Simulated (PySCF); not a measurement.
Gas-phase reaction: 2 B2O + 2 HO2 + H2O2 → 4 HBO2

Method: PySCF energies (xtb for GFN2) plus ideal-gas RRHO corrections (1 bar). The comparison is the NASA 1993 polynomial table, which mixes measured and estimated data. After a fit of one offset per element over all species, the range-separated, M06-2X, PBE0/def2-QZVP and CCSD(T)/def2-TZVPP enthalpies, where run, lie to one side of the table for B2O (+77 kJ/mol): a fault of the table's entry, another state or a shared error of the levels is possible; this was not checked at source. S°(298 K) at PBE0/def2-TZVP differs from the NASA 1993 table for B2O (+19 J/mol/K), H2O2 (-8 J/mol/K); whether the harmonic model or the table's entry is off was not settled. † marks an energy on the PBE0/def2-TZVP geometry and frequencies; other levels use their own. CCSD(T) freezes the core. Open shells (unrestricted): HO2 (multiplicity 2); the rest are closed-shell singlets. GFN2 has no spin-polarisation term. B3LYP is the form with VWN-RPA correlation. For this reaction the table lies outside the span of B3LYP, CCSD(T), M06-2X, MP2, PBE0, r2SCAN, ωB97M-V, ωB97X-V in their largest bases here; which side is off was not settled. No R ln 2 is added for the mirror-image form of H2O2. CCSD(T) isn't extrapolated to the basis-set limit; its ΔH°(298 K) is -2445.5 kJ in def2-SVP and -2386.1 kJ in def2-TZVPP. The harmonic model lacks anharmonicity and excited electronic states, which grow with temperature; levels with a mode under 35 cm⁻¹ are left out. Strong static correlation: B2O. Internal rotation in H2O2 is treated as a harmonic vibration of one conformer, which makes the entropy rough. Soft modes under 120 cm⁻¹ make the harmonic entropy rough for B2O. The table's entry may be an old estimate for B2O, HO2, HBO2 (not checked at source). Warning, point group unlike the PBE0 one: H2O2 (GFN2-xTB).

log10 K (1 bar standard state):

```csv
T (K),table,B3LYP/def2-TZVP†,BLYP/def2-TZVP†,CCSD(T)/def2-SVP†,CCSD(T)/def2-TZVPP†,GFN2-xTB
800,141.6,147.0,145.2,148.7,144.9,171.2
1000,111.2,115.4,113.9,116.8,113.7,135.4
1400,76.5,79.3,78.2,80.2,78.0,94.4
2000,50.5,52.2,51.5,52.9,51.3,63.6
2500,38.4,39.6,39.0,40.1,38.9,49.3
```
Ten kJ in ΔG° is worth 0.65 decades in K at 800 K and 0.21 at 2500 K.
